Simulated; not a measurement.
# Preparing SrTl2P4O12 (I-4) as a host crystal, part 3 of 4

Before any defect goes in: SrTl2P4O12 (I-4) at rest, and how it screens a charge.

Plane-wave PAW DFT, PBEsol; relaxation of the host's cell and atoms; PAW set soft_1 (the session's first sound run).

So far. Step 3 (Dielectric tensors of the host): The principal values of the electronic dielectric tensor are 2.99, 2.99 and 3.11. The principal values of the static dielectric tensor are 9.85, 12.43 and 12.43.

## (6) Defect free supercell relaxed from its symmetric sites

This cell, the one that will hold the defects, is built from the relaxed host. Its coarser k-points can move the atoms a little, so it is relaxed from the symmetric sites, as the reference for the test of stability.

This step: plane-wave PAW DFT, PBEsol; relaxation of the defect-free supercell from its symmetric sites; PAW set soft_1.

The input, pristine.symmetric/input.yaml:

```yaml
crystal:
  lattice:
    - [0.0, 7.5869931969, 10.1771340507]
    - [7.5869931969, 0.0, 10.1771340507]
    - [7.5869931969, 7.5869931969, 0.0]
  atoms:
    - { symbol: Sr, position: [0.0, 0.0, 0.0] }
    - { symbol: Sr, position: [0.25, 0.25, 0.25] }
    - { symbol: Sr, position: [0.5, 0.5, 0.5] }
    - { symbol: Sr, position: [0.75, 0.75, 0.75] }
    - { symbol: Tl, position: [0.2089769775, 0.7089769775, 0.2910230225] }
    - { symbol: Tl, position: [0.4589769775, 0.9589769775, 0.5410230225] }
    - { symbol: Tl, position: [0.7089769775, 0.2089769775, 0.7910230225] }
    - { symbol: Tl, position: [0.9589769775, 0.4589769775, 0.0410230225] }
    - { symbol: Tl, position: [0.0410230225, 0.5410230225, 0.4589769775] }
    - { symbol: Tl, position: [0.2910230225, 0.7910230225, 0.7089769775] }
    - { symbol: Tl, position: [0.5410230225, 0.0410230225, 0.9589769775] }
    - { symbol: Tl, position: [0.7910230225, 0.2910230225, 0.2089769775] }
    - { symbol: P, position: [0.1383499463, 0.5804403037, 0.704738563] }
    - { symbol: P, position: [0.3883499463, 0.8304403037, 0.954738563] }
    - { symbol: P, position: [0.6383499463, 0.0804403037, 0.204738563] }
    - { symbol: P, position: [0.8883499463, 0.3304403037, 0.454738563] }
    - { symbol: P, position: [0.0804403037, 0.6383499463, 0.076471187] }
    - { symbol: P, position: [0.3304403037, 0.8883499463, 0.326471187] }
    - { symbol: P, position: [0.5804403037, 0.1383499463, 0.576471187] }
    - { symbol: P, position: [0.8304403037, 0.3883499463, 0.826471187] }
    - { symbol: P, position: [0.204738563, 0.076471187, 0.0804403037] }
    - { symbol: P, position: [0.454738563, 0.326471187, 0.3304403037] }
    - { symbol: P, position: [0.704738563, 0.576471187, 0.5804403037] }
    - { symbol: P, position: [0.954738563, 0.826471187, 0.8304403037] }
    - { symbol: P, position: [0.076471187, 0.204738563, 0.6383499463] }
    - { symbol: P, position: [0.326471187, 0.454738563, 0.8883499463] }
    - { symbol: P, position: [0.576471187, 0.704738563, 0.1383499463] }
    - { symbol: P, position: [0.826471187, 0.954738563, 0.3883499463] }
    - { symbol: O, position: [0.0889327593, 0.7290565786, 0.7203556872] }
    - { symbol: O, position: [0.3389327593, 0.9790565786, 0.9703556872] }
    - { symbol: O, position: [0.5889327593, 0.2290565786, 0.2203556872] }
    - { symbol: O, position: [0.8389327593, 0.4790565786, 0.4703556872] }
    - { symbol: O, position: [0.2290565786, 0.5889327593, 0.961654975] }
    - { symbol: O, position: [0.4790565786, 0.8389327593, 0.211654975] }
    - { symbol: O, position: [0.7290565786, 0.0889327593, 0.461654975] }
    - { symbol: O, position: [0.9790565786, 0.3389327593, 0.711654975] }
    - { symbol: O, position: [0.2203556872, 0.961654975, 0.2290565786] }
    - { symbol: O, position: [0.4703556872, 0.211654975, 0.4790565786] }
    - { symbol: O, position: [0.7203556872, 0.461654975, 0.7290565786] }
    - { symbol: O, position: [0.9703556872, 0.711654975, 0.9790565786] }
    - { symbol: O, position: [0.211654975, 0.4703556872, 0.8389327593] }
    - { symbol: O, position: [0.461654975, 0.7203556872, 0.0889327593] }
    - { symbol: O, position: [0.711654975, 0.9703556872, 0.3389327593] }
    - { symbol: O, position: [0.961654975, 0.2203556872, 0.5889327593] }
    - { symbol: O, position: [0.2462337014, 0.5504754285, 0.5702093938] }
    - { symbol: O, position: [0.4962337014, 0.8004754285, 0.8202093938] }
    - { symbol: O, position: [0.7462337014, 0.0504754285, 0.0702093938] }
    - { symbol: O, position: [0.9962337014, 0.3004754285, 0.3202093938] }
    - { symbol: O, position: [0.0504754285, 0.7462337014, 0.1330814763] }
    - { symbol: O, position: [0.3004754285, 0.9962337014, 0.3830814763] }
    - { symbol: O, position: [0.5504754285, 0.2462337014, 0.6330814763] }
    - { symbol: O, position: [0.8004754285, 0.4962337014, 0.8830814763] }
    - { symbol: O, position: [0.0702093938, 0.1330814763, 0.0504754285] }
    - { symbol: O, position: [0.3202093938, 0.3830814763, 0.3004754285] }
    - { symbol: O, position: [0.5702093938, 0.6330814763, 0.5504754285] }
    - { symbol: O, position: [0.8202093938, 0.8830814763, 0.8004754285] }
    - { symbol: O, position: [0.1330814763, 0.0702093938, 0.7462337014] }
    - { symbol: O, position: [0.3830814763, 0.3202093938, 0.9962337014] }
    - { symbol: O, position: [0.6330814763, 0.5702093938, 0.2462337014] }
    - { symbol: O, position: [0.8830814763, 0.8202093938, 0.4962337014] }
    - { symbol: O, position: [0.0128748113, 0.5784841126, 0.7348372144] }
    - { symbol: O, position: [0.2628748113, 0.8284841126, 0.9848372144] }
    - { symbol: O, position: [0.5128748113, 0.0784841126, 0.2348372144] }
    - { symbol: O, position: [0.7628748113, 0.3284841126, 0.4848372144] }
    - { symbol: O, position: [0.0784841126, 0.5128748113, 0.1738038617] }
    - { symbol: O, position: [0.3284841126, 0.7628748113, 0.4238038617] }
    - { symbol: O, position: [0.5784841126, 0.0128748113, 0.6738038617] }
    - { symbol: O, position: [0.8284841126, 0.2628748113, 0.9238038617] }
    - { symbol: O, position: [0.2348372144, 0.1738038617, 0.0784841126] }
    - { symbol: O, position: [0.4848372144, 0.4238038617, 0.3284841126] }
    - { symbol: O, position: [0.7348372144, 0.6738038617, 0.5784841126] }
    - { symbol: O, position: [0.9848372144, 0.9238038617, 0.8284841126] }
    - { symbol: O, position: [0.1738038617, 0.2348372144, 0.5128748113] }
    - { symbol: O, position: [0.4238038617, 0.4848372144, 0.7628748113] }
    - { symbol: O, position: [0.6738038617, 0.7348372144, 0.0128748113] }
    - { symbol: O, position: [0.9238038617, 0.9848372144, 0.2628748113] }
basis:
  ecutwfc: 420
  xc_grid: 2
hamiltonian:
  xc: pbesol
  pseudopotentials: { kind: paw, paw: { folder: soft_1 }, xc_functional: pbe }
kpoints:
  mp_grid: { grid: [1, 1, 1], shift: [0.25, 0.25, 0.25] }
scf:
  occupations: { method: fermi_dirac, width: 0.01 }
  max_iter: 80
output:
  forces: true
relax:
  f_tol: 0.01
  max_steps: 60
  escape_saddle: false
checkpoint:
  write: "../pristine.symmetric.run"
  compress: false
  write_wavefunctions: false
  write_every: 100000
```

Command:

```bash
dft run input.yaml --threads 4 --pin off --max-ram 7536MiB --backend cpu --events-out ev --progress --plain --runs-dir out
```

Numbers of over 12 decimals in the logs are rounded to 6 here.

Log:

```text
[...]
Crystal: 76 atoms, lattice volume = 1171.642 Å³
Basis set: ecut = 420 eV, 22907 PW (Γ), exchange–correlation on 180×180×144 points (8 copies of the dense FFT grid, shifted against one another)
Bands: 332, of which v1, the nominal top of the filled ones, is band 256 counted from 1 (255 counted from 0)
Symmetry: 4 space group operations
k-points: 1
[...]
SCF iter   1: F=—  HF=-143204.078580 eV  |F-HF|=—  |Δ(HF+E_count)|=         —  Δρ=7.87e-2  dr2=1.34e2  ethr=3.10e-3  ⟨swp⟩=8.0  Hψ=1804  notcnv=0  defer=50
[...]
SCF iter  11: F=-143158.012902 eV  HF=-143158.012902 eV  |F-HF|=2.99e-7  |Δ(HF+E_count)|=   1.63e-5  Δρ=7.24e-6  dr2=6.32e-7  ethr=4.88e-10  ⟨swp⟩=5.0  Hψ=1127  notcnv=0
SCF 1 converged in 11 iterations: F = -143158.012902 eV  dr2 = 6.32e-7
[...]
relax step   1: F+E_penalty+E_count = -143158.01290239 eV  Δ(F+E_penalty+E_count) = +0.000e0 eV  max|allowed force component| = 1.116e-2 eV/Å  Δτ_max = 0.0000 Å  (11 SCF iters, dr2 threshold 2.50e-6 eV, accepted)
[...]
relax step   2: F+E_penalty+E_count = -143158.01302766 eV  Δ(F+E_penalty+E_count) = -1.253e-4 eV  max|allowed force component| = 1.459e-2 eV/Å  Δτ_max = 0.0098 Å  (7 SCF iters, accepted)
SCF iter   1: F=—  HF=-143158.011991 eV  |F-HF|=—  |Δ(HF+E_count)|=         —  Δρ=2.09e-4  dr2=9.80e-4  ethr=1.46e-6  ⟨swp⟩=5.0  Hψ=668  notcnv=0  defer=72
[...]
SCF iter   5: F=-143158.013207 eV  HF=-143158.013207 eV  |F-HF|=7.36e-9  |Δ(HF+E_count)|=   9.07e-8  Δρ=1.80e-6  dr2=3.96e-8  ethr=1.95e-11  ⟨swp⟩=4.0  Hψ=1197  notcnv=0
SCF 3 converged in 5 iterations: F = -143158.013207 eV  dr2 = 3.96e-8
relax step   3: F+E_penalty+E_count = -143158.01320747 eV  Δ(F+E_penalty+E_count) = -1.798e-4 eV  max|allowed force component| = 9.993e-3 eV/Å  Δτ_max = 0.0036 Å  (5 SCF iters, accepted)
SCF converged after 5 iterations
Free energy (F): -143158.013207 eV
[...]
Internal energy: -143158.013207 eV  (E = F + TS)
E sigma→0 (E₀):  -143158.013207 eV
Fermi energy:    6.092220 eV
[...]
--- Forces (eV/Å), atoms counted from 1 ---
  atom   1  Sr    -0.00050956     0.00043136    -0.00043877
  atom   2  Sr    -0.00050956     0.00043136    -0.00043877
  atom   3  Sr    -0.00050956     0.00043136    -0.00043877
  atom   4  Sr    -0.00050956     0.00043136    -0.00043877
  atom   5  Tl     0.00104633     0.00105738     0.00144328
  atom   6  Tl     0.00104633     0.00105738     0.00144328
  atom   7  Tl     0.00104633     0.00105738     0.00144328
  atom   8  Tl     0.00104633     0.00105738     0.00144328
  atom   9  Tl    -0.00111734     0.00034312    -0.00176519
  atom  10  Tl    -0.00111734     0.00034312    -0.00176519
  atom  11  Tl    -0.00111734     0.00034312    -0.00176519
  atom  12  Tl    -0.00111734     0.00034312    -0.00176519
  atom  13  P      0.00350515     0.00084139     0.00194333
  atom  14  P      0.00350515     0.00084139     0.00194333
  atom  15  P      0.00350515     0.00084139     0.00194333
  atom  16  P      0.00350515     0.00084139     0.00194333
  atom  17  P      0.00023034     0.00102628     0.00999354
  atom  18  P      0.00023034     0.00102628     0.00999354
  atom  19  P      0.00023034     0.00102628     0.00999354
  atom  20  P      0.00023034     0.00102628     0.00999354
  atom  21  P     -0.00305163     0.00402099     0.00717623
  atom  22  P     -0.00305163     0.00402099     0.00717623
  atom  23  P     -0.00305163     0.00402099     0.00717623
  atom  24  P     -0.00305163     0.00402099     0.00717623
  atom  25  P      0.00361480    -0.00271005    -0.00003334
  atom  26  P      0.00361480    -0.00271005    -0.00003334
  atom  27  P      0.00361480    -0.00271005    -0.00003334
  atom  28  P      0.00361480    -0.00271005    -0.00003334
  atom  29  O      0.00064634    -0.00029110    -0.00149172
  atom  30  O      0.00064634    -0.00029110    -0.00149172
  atom  31  O      0.00064634    -0.00029110    -0.00149172
  atom  32  O      0.00064634    -0.00029110    -0.00149172
  atom  33  O      0.00073948    -0.00080700    -0.00406302
  atom  34  O      0.00073948    -0.00080700    -0.00406302
  atom  35  O      0.00073948    -0.00080700    -0.00406302
  atom  36  O      0.00073948    -0.00080700    -0.00406302
  atom  37  O      0.00003545    -0.00201507    -0.00292176
  atom  38  O      0.00003545    -0.00201507    -0.00292176
  atom  39  O      0.00003545    -0.00201507    -0.00292176
  atom  40  O      0.00003545    -0.00201507    -0.00292176
[...]
atom  65  O     -0.00314206    -0.00048357    -0.00428288
  atom  66  O     -0.00314206    -0.00048357    -0.00428288
  atom  67  O     -0.00314206    -0.00048357    -0.00428288
  atom  68  O     -0.00314206    -0.00048357    -0.00428288
  atom  69  O     -0.00025804     0.00100853    -0.00353259
  atom  70  O     -0.00025804     0.00100853    -0.00353259
  atom  71  O     -0.00025804     0.00100853    -0.00353259
  atom  72  O     -0.00025804     0.00100853    -0.00353259
  atom  73  O     -0.00078906    -0.00210682    -0.00031650
  atom  74  O     -0.00078906    -0.00210682    -0.00031650
  atom  75  O     -0.00078906    -0.00210682    -0.00031650
  atom  76  O     -0.00078906    -0.00210682    -0.00031650
  max |Σ_I F_I| component: 1.65e-5 eV/Å
--- Relaxed structure (3 steps of the walk, 3 accepted, 0 SCFs on fresh bases) ---
  F+E_penalty+E_count = -143158.01320747 eV   max|allowed force component| = 9.993e-3 eV/Å
  atoms:
    - { symbol: Sr, position: [2.6301719643566236e-5, -7.713481382803553e-5, -4.3242543923852475e-6] }
    - { symbol: Sr, position: [0.250026, 0.249923, 0.249996] }
    - { symbol: Sr, position: [0.500026, 0.499923, 0.499996] }
    - { symbol: Sr, position: [0.750026, 0.749923, 0.749996] }
    - { symbol: Tl, position: [0.208779, 0.709027, 0.291337] }
    - { symbol: Tl, position: [0.458779, 0.959027, 0.541337] }
    - { symbol: Tl, position: [0.708779, 0.209027, 0.791337] }
    - { symbol: Tl, position: [0.958779, 0.459027, 0.041337] }
    - { symbol: Tl, position: [0.041427, 0.541217, 0.458706] }
    - { symbol: Tl, position: [0.291427, 0.791217, 0.708706] }
    - { symbol: Tl, position: [0.541427, 0.041217, 0.958706] }
    - { symbol: Tl, position: [0.791427, 0.291217, 0.208706] }
    - { symbol: P, position: [0.138394, 0.580316, 0.704807] }
    - { symbol: P, position: [0.388394, 0.830316, 0.954807] }
    - { symbol: P, position: [0.638394, 0.080316, 0.204807] }
    - { symbol: P, position: [0.888394, 0.330316, 0.454807] }
    - { symbol: P, position: [0.080311, 0.638358, 0.076482] }
    - { symbol: P, position: [0.330311, 0.888358, 0.326482] }
    - { symbol: P, position: [0.580311, 0.138358, 0.576482] }
    - { symbol: P, position: [0.830311, 0.388358, 0.826482] }
    - { symbol: P, position: [0.204777, 0.076420, 0.080391] }
    - { symbol: P, position: [0.454777, 0.326420, 0.330391] }
    - { symbol: P, position: [0.704777, 0.576420, 0.580391] }
    - { symbol: P, position: [0.954777, 0.826420, 0.830391] }
    - { symbol: P, position: [0.076451, 0.204859, 0.638327] }
    - { symbol: P, position: [0.326451, 0.454859, 0.888327] }
    - { symbol: P, position: [0.576451, 0.704859, 0.138327] }
    - { symbol: P, position: [0.826451, 0.954859, 0.388327] }
    - { symbol: O, position: [0.088988, 0.728947, 0.720370] }
    - { symbol: O, position: [0.338988, 0.978947, 0.970370] }
    - { symbol: O, position: [0.588988, 0.228947, 0.220370] }
    - { symbol: O, position: [0.838988, 0.478947, 0.470370] }
    - { symbol: O, position: [0.228910, 0.589051, 0.961664] }
    - { symbol: O, position: [0.478910, 0.839051, 0.211664] }
    - { symbol: O, position: [0.728910, 0.089051, 0.461664] }
    - { symbol: O, position: [0.978910, 0.339051, 0.711664] }
    - { symbol: O, position: [0.220281, 0.961638, 0.229012] }
    - { symbol: O, position: [0.470281, 0.211638, 0.479012] }
    - { symbol: O, position: [0.720281, 0.461638, 0.729012] }
    - { symbol: O, position: [0.970281, 0.711638, 0.979012] }
    - { symbol: O, position: [0.211708, 0.470284, 0.839004] }
    - { symbol: O, position: [0.461708, 0.720284, 0.089004] }
    - { symbol: O, position: [0.711708, 0.970284, 0.339004] }
    - { symbol: O, position: [0.961708, 0.220284, 0.589004] }
    - { symbol: O, position: [0.246276, 0.550332, 0.570272] }
    - { symbol: O, position: [0.496276, 0.800332, 0.820272] }
    - { symbol: O, position: [0.746276, 0.050332, 0.070272] }
    - { symbol: O, position: [0.996276, 0.300332, 0.320272] }
    - { symbol: O, position: [0.050244, 0.746247, 0.133182] }
    - { symbol: O, position: [0.300244, 0.996247, 0.383182] }
    - { symbol: O, position: [0.550244, 0.246247, 0.633182] }
    - { symbol: O, position: [0.800244, 0.496247, 0.883182] }
    - { symbol: O, position: [0.070252, 0.133133, 0.050319] }
    - { symbol: O, position: [0.320252, 0.383133, 0.300319] }
    - { symbol: O, position: [0.570252, 0.633133, 0.550319] }
    - { symbol: O, position: [0.820252, 0.883133, 0.800319] }
    - { symbol: O, position: [0.133253, 0.070314, 0.746164] }
    - { symbol: O, position: [0.383253, 0.320314, 0.996164] }
    - { symbol: O, position: [0.633253, 0.570314, 0.246164] }
    - { symbol: O, position: [0.883253, 0.820314, 0.496164] }
    - { symbol: O, position: [0.012922, 0.578331, 0.734963] }
    - { symbol: O, position: [0.262922, 0.828331, 0.984963] }
    - { symbol: O, position: [0.512922, 0.078331, 0.234963] }
    - { symbol: O, position: [0.762922, 0.328331, 0.484963] }
    - { symbol: O, position: [0.078427, 0.512817, 0.173726] }
    - { symbol: O, position: [0.328427, 0.762817, 0.423726] }
    - { symbol: O, position: [0.578427, 0.012817, 0.673726] }
    - { symbol: O, position: [0.828427, 0.262817, 0.923726] }
    - { symbol: O, position: [0.234952, 0.173659, 0.078501] }
    - { symbol: O, position: [0.484952, 0.423659, 0.328501] }
    - { symbol: O, position: [0.734952, 0.673659, 0.578501] }
    - { symbol: O, position: [0.984952, 0.923659, 0.828501] }
    - { symbol: O, position: [0.173620, 0.235127, 0.512778] }
    - { symbol: O, position: [0.423620, 0.485127, 0.762778] }
    - { symbol: O, position: [0.673620, 0.735127, 0.012778] }
    - { symbol: O, position: [0.923620, 0.985127, 0.262778] }
```

Elapsed: 61 s, on 4 threads of Arm Neoverse V1, shared host; peak memory 2.3 GiB; 3.9 min of CPU time.

The steps of the relaxation:

```
step  energy less that of the first step (eV)  largest force component (eV/Å)
   1                                   0.0000                          0.0112
   2                                  -0.0001                          0.0146
   3                                  -0.0003                          0.0100
```

Forces are held to the 4 operations that the run works with; a distortion that breaks them can't arise in this run.

(Continued in part 4 of 4.)

[Logs are printed without paths, hosts, clocks, repeated set-up lines and the standing remarks that a program may print on its own settings, such as how far it seeks lower states.]

[Hosts, paths, dates, database ids (printed as entryN), source tags and the programs' standing remarks are cut or masked in the printed files.]

[Runs of the host that timed out are not shown.]

[For some hosts the program warned that the k-mesh of the response run may be too coarse for force constants and the static dielectric constant; such warnings are not always shown.]
